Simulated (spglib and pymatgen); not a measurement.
**Zr(MoO4)2 in C2/c**

Space group C2/c (No. 15); a = 11.6345 Å, b = 8.0759 Å, c = 7.6150 Å, α = 90.00°, β = 122.44°, γ = 90.00°

| atom | site | symmetry | x | y | z |
|---|---|---|---|---|---|
| Zr | 4e | 2 | 0.0000 | 0.0210 | 0.2500 |
| Mo | 8f | 1 | 0.2844 | 0.2209 | 0.2407 |
| O | 8f | 1 | 0.3712 | 0.0381 | 0.3321 |
| O | 8f | 1 | 0.1487 | 0.1992 | 0.2888 |
| O | 8f | 1 | 0.0927 | 0.1146 | 0.5781 |
| O | 8f | 1 | 0.3463 | 0.3369 | 0.0624 |

**Question.** How many optical modes are there at Γ, of which symmetry, and which show in IR and Raman spectra?

**Answer.** Point group 2/m, 22 atoms in the primitive cell, 66 modes. Γ = 16Ag + 17Bg + 16Au + 17Bu. Acoustic: Au + 2Bu. IR active: 15Au + 15Bu. Raman active: 16Ag + 17Bg. Silent: none. (Labels as in phonopy's character tables, standard setting.)

Structure: Materials Project mp-559825, relaxed with DFT. By spglib and pymatgen, symprec 0.01 Å.
